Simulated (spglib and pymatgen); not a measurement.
Tm₅Tl₃ in P6₃/mcm

Space group P6₃/mcm (No. 193); a = b = 8.828 Å, c = 6.522 Å, α = β = 90.00°, γ = 120.00°

```
atom  site  symmetry       x       y       z
----  ----  --------  ------  ------  ------
Tm      4d       3.2  0.3333  0.6667  0.0000
Tm      6g       m2m  0.2359  0.2359  0.2500
Tl      6g       m2m  0.5985  0.5985  0.2500
```

### Question
Expand the sites to the full conventional cell.

### Answer
16 atoms, in fractional coordinates:

```csv
atom,x,y,z
Tm,0.3333,0.6667,0.0000
Tm,0.3333,0.6667,0.5000
Tm,0.6667,0.3333,0.0000
Tm,0.6667,0.3333,0.5000
Tm,0.0000,0.2359,0.7500
Tm,0.0000,0.7641,0.2500
Tm,0.2359,0.0000,0.7500
Tm,0.2359,0.2359,0.2500
Tm,0.7641,0.0000,0.2500
Tm,0.7641,0.7641,0.7500
Tl,0.0000,0.4015,0.2500
Tl,0.0000,0.5985,0.7500
Tl,0.4015,0.0000,0.2500
Tl,0.4015,0.4015,0.7500
Tl,0.5985,0.0000,0.7500
Tl,0.5985,0.5985,0.2500
```

Coordinates from mp-1190038 of the Materials Project (computed, not measured). By spglib and pymatgen, symprec 0.01 Å.
